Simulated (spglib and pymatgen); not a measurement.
# LiNdTi2O6: one structure

```yaml
crystal:
  lattice:
    - [5.44464, 0.00000, 0.00000]
    - [0.00000, 7.71617, 0.00000]
    - [-0.08327, 0.00000, 5.51478]
  atoms:
    - { symbol: Li, position: [0.85160, 0.50000, 0.83220] }
    - { symbol: Li, position: [0.29670, 0.50000, 0.12920] }
    - { symbol: Nd, position: [0.26700, 0.00000, 0.21280] }
    - { symbol: Nd, position: [0.75310, 0.00000, 0.72760] }
    - { symbol: Ti, position: [0.26700, 0.26170, 0.73070] }
    - { symbol: Ti, position: [0.26700, 0.73830, 0.73070] }
    - { symbol: Ti, position: [0.77130, 0.26870, 0.24540] }
    - { symbol: Ti, position: [0.77130, 0.73130, 0.24540] }
    - { symbol: O, position: [0.96800, 0.27460, 0.54370] }
    - { symbol: O, position: [0.96800, 0.72540, 0.54370] }
    - { symbol: O, position: [0.48190, 0.19560, 0.48540] }
    - { symbol: O, position: [0.48190, 0.80440, 0.48540] }
    - { symbol: O, position: [0.03330, 0.29640, 0.03840] }
    - { symbol: O, position: [0.03330, 0.70360, 0.03840] }
    - { symbol: O, position: [0.52280, 0.20130, 0.98570] }
    - { symbol: O, position: [0.52280, 0.79870, 0.98570] }
    - { symbol: O, position: [0.17910, 0.00000, 0.77700] }
    - { symbol: O, position: [0.33370, 0.50000, 0.75510] }
    - { symbol: O, position: [0.83230, 0.00000, 0.24940] }
    - { symbol: O, position: [0.65610, 0.50000, 0.22800] }
```

Question: Write the same structure as an XYZ file.

Answer: 
```xyz
20
Lattice="5.4446 0.0000 0.0000 0.0000 7.7162 0.0000 -0.0833 0.0000 5.5148" Properties=species:S:1:pos:R:3 pbc="T T T"
Li     4.5674     3.8581     4.5894
Li     1.6047     3.8581     0.7125
Nd     1.4360     0.0000     1.1735
Nd     4.0398     0.0000     4.0126
Ti     1.3929     2.0193     4.0297
Ti     1.3929     5.6968     4.0297
Ti     4.1790     2.0733     1.3533
Ti     4.1790     5.6428     1.3533
O      5.2251     2.1189     2.9984
O      5.2251     5.5973     2.9984
O      2.5834     1.5093     2.6769
O      2.5834     6.2069     2.6769
O      0.1781     2.2871     0.2118
O      0.1781     5.4291     0.2118
O      2.7644     1.5533     5.4359
O      2.7644     6.1629     5.4359
O      0.9104     0.0000     4.2850
O      1.7540     3.8581     4.1642
O      4.5108     0.0000     1.3754
O      3.5532     3.8581     1.2574
```

Structure: Materials Project mp-1105323, relaxed with DFT. (spglib and pymatgen; tolerance 0.01 Å.)
